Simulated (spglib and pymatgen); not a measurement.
GdZn2 structure problem

The cell below is in an arbitrary setting: basis, origin, orientation and order of atoms are not standard.

```
CELL_PARAMETERS angstrom
     -1.08630     2.75877    -4.82782
      0.47863     6.97713    -1.38469
      1.69162    -1.55208    -7.23582
ATOMIC_POSITIONS crystal
  Gd 0.68816 0.79145 0.57570
  Gd 0.68816 0.29145 0.51072
  Zn 0.68816 0.58718 0.20864
  Zn 0.68816 0.49572 0.87778
  Zn 0.68816 0.08718 0.87778
  Zn 0.68816 0.99572 0.20864
```

Find the space group, the conventional cell and the occupied Wyckoff positions.

Orthorhombic, point group mmm, Pearson symbol oI12; the primitive cell holds 6 atoms. Sites, in one of the equivalent choices of origin:

Space group Imma (No. 74); a = 4.465 Å, b = 7.129 Å, c = 7.591 Å, α = β = γ = 90.00°

```
atom  site  symmetry       x       y       z
----  ----  --------  ------  ------  ------
Gd      4e       mm2  0.0000  0.2500  0.5325
Zn      8h       m..  0.0000  0.0457  0.1654
```

The structure is the DFT-relaxed one (GGA, GGA+U or r2SCAN) of Materials Project entry mp-1076988. (spglib and pymatgen; tolerance 0.01 Å.)
